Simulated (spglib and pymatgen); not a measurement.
Space group Pnma (No. 62); a = 12.790 Å, b = 9.248 Å, c = 9.317 Å, α = 90.00°, β = 90.00°, γ = 90.00°

```
atom  site  symmetry       x       y       z
----  ----  --------  ------  ------  ------
Ba      8d         1  0.1776  0.0043  0.8770
Ge      4c       .m.  0.4634  0.2500  0.0249
Ge      4c       .m.  0.0967  0.7500  0.1825
Se      4c       .m.  0.2839  0.2500  0.1172
Se      4c       .m.  0.0055  0.2500  0.0245
Se      4c       .m.  0.2252  0.2500  0.6153
Se      8d         1  0.0587  0.5458  0.3265
```

Task: Compute the powder pattern for Cu Kα radiation (λ = 1.54184 Å).

Result: Simulated powder pattern, Cu Kα, λ = 1.54184 Å (kinematic, ideal powder, no thermal factors, no anomalous dispersion; the 30 strongest lines at most, above 1 %, up to 2θ = 90°):

| 2θ (°) | d (Å) | I/Imax (%) | hkl |
|---|---|---|---|
| 13.49 | 6.564 | 10 | (011) |
| 16.86 | 5.260 | 14 | (210) |
| 22.94 | 3.877 | 7.4 | (301) |
| 27.17 | 3.282 | 8.5 | (022) |
| 28.07 | 3.179 | 100 | (122) |
| 29.54 | 3.024 | 36 | (401) |
| 30.08 | 2.971 | 31 | (321) |
| 30.62 | 2.920 | 10 | (222) |
| 32.04 | 2.794 | 9.7 | (203) |
| 34.09 | 2.630 | 7.6 | (420) |
| 35.47 | 2.531 | 8.6 | (421) |
| 35.77 | 2.510 | 6.5 | (303) |
| 38.66 | 2.329 | 6.1 | (004) |
| 38.96 | 2.312 | 24 | (040) |
| 39.34 | 2.290 | 5.8 | (422) |
| 40.91 | 2.206 | 9.8 | (323) |
| 41.25 | 2.189 | 12 | (204) |
| 41.49 | 2.176 | 8.8 | (521) |
| 43.50 | 2.080 | 5.0 | (024) |
| 46.66 | 1.947 | 5.5 | (333) |
| 49.63 | 1.837 | 11 | (441) |
| 50.24 | 1.816 | 11 | (523) |
| 53.50 | 1.713 | 4.7 | (125) |
| 53.90 | 1.701 | 5.7 | (702) |
| 57.22 | 1.610 | 4.8 | (405) |
| 58.03 | 1.589 | 9.4 | (244) |
| 61.35 | 1.511 | 4.8 | (820) |
| 62.37 | 1.489 | 6.1 | (624) |
| 63.63 | 1.462 | 4.8 | (126) |
| 64.05 | 1.454 | 7.5 | (162) |

Coordinates from mp-18335 of the Materials Project (computed, not measured). (spglib and pymatgen; tolerance 0.01 Å.)
